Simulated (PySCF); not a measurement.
Gas-phase reaction: 3 GaH(CH₃)₂ + 3 GaH → 6 GaH₃ + C₆H₆

Computed with PySCF and rigid-rotor harmonic-oscillator thermochemistry at 1 bar. † marks an energy on the PBE0/def2-TZVP geometry and frequencies; other levels use their own. MP2 freezes the core. 6-31G* has spherical d functions here. All species are closed-shell singlets. B3LYP is the form with VWN-RPA correlation. Ga: all electrons, no relativistic terms. GaH(CH₃)₂, GaH, GaH₃: computed as isolated molecules; such fragments, hydroxides, amides, oligomers or adducts are transient or little studied in the gas. MP2 isn't extrapolated to the basis-set limit.

| level | ΔH°(298 K), kJ |
|---|---|
| B3LYP/6-31G* | 202 |
| B3LYP/def2-TZVP† | 177 |
| BLYP/def2-TZVP† | ___ |
| HF/6-31G* | ___ |
| HF/def2-TZVP† | 111 |
| MP2/def2-SVP† | ___ |
| MP2/def2-TZVPP† | 132 |
| PBE0/def2-SVP† | ___ |
| PBE0/def2-TZVP | 169 |

Q: What belongs in the gaps?

A: 
- BLYP/def2-TZVP†, ΔH°(298 K), kJ: 185
- HF/6-31G*, ΔH°(298 K), kJ: 109
- MP2/def2-SVP†, ΔH°(298 K), kJ: 76
- PBE0/def2-SVP†, ΔH°(298 K), kJ: 137
